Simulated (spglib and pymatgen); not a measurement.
## YInNi structure problem

```
CELL_PARAMETERS angstrom
      7.44408     0.00000     0.00000
     -3.72204     6.44676     0.00000
      0.00000     0.00000     3.75720
ATOMIC_POSITIONS crystal
  Y  0.00000 0.58919 0.50000
  Y  0.58919 0.00000 0.50000
  Y  0.41081 0.41081 0.50000
  In 0.00000 0.25415 0.00000
  In 0.25415 0.00000 0.00000
  In 0.74585 0.74585 0.00000
  Ni 0.00000 0.00000 0.50000
  Ni 0.66667 0.33333 0.00000
  Ni 0.33333 0.66667 0.00000
```

Task: Compute the reciprocal basis b1, b2, b3 (a_i·b_j = 2π δ_ij).

Result: rows in 1/Å:
```
0.8441  0.4873  0.0000
0.0000  0.9746  0.0000
0.0000  0.0000  1.6723
```

Zone volume 1.376 Å⁻³.

Task: Reduce the Γ-centred 4×4×6 Monkhorst–Pack mesh by symmetry and time reversal: how many points are left?

Result: 16 of 96.

The structure is the DFT-relaxed one (GGA, GGA+U or r2SCAN) of Materials Project entry mp-672299. By spglib and pymatgen, symprec 0.01 Å.
